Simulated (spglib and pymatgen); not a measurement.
Space group P-3m1 (No. 164); a = b = 7.7919 Å, c = 9.3207 Å, α = β = 90.00°, γ = 120.00°

```
atom  site  symmetry       x       y       z
----  ----  --------  ------  ------  ------
Sb      2d       3m.  0.3333  0.6667  0.1868
Br      3e     .2/m.  0.0000  0.5000  0.0000
Br      6i       .m.  0.1740  0.3480  0.3292
```

Question: What layers does a cut along (001) meet, and what is the surface unit cell?

Answer: Surface mesh 7.792 Å × 7.792 Å, angle 120.0°, area 52.58 Å². The stacking repeats (up to a lateral shift) every 9.321 Å. Layers (atoms within 0.1 Å grouped), per mesh:

```csv
layer,height (Å),atoms,gap to next (Å)
1,0.00,Br3,1.33
2,1.33,Sb,1.74
3,3.07,Br3,1.74
4,4.81,Sb,1.33
5,6.14,Br3,3.18
```

Structure: Materials Project mp-1103073, relaxed with DFT. Analysis: spglib and pymatgen, 0.01 Å.
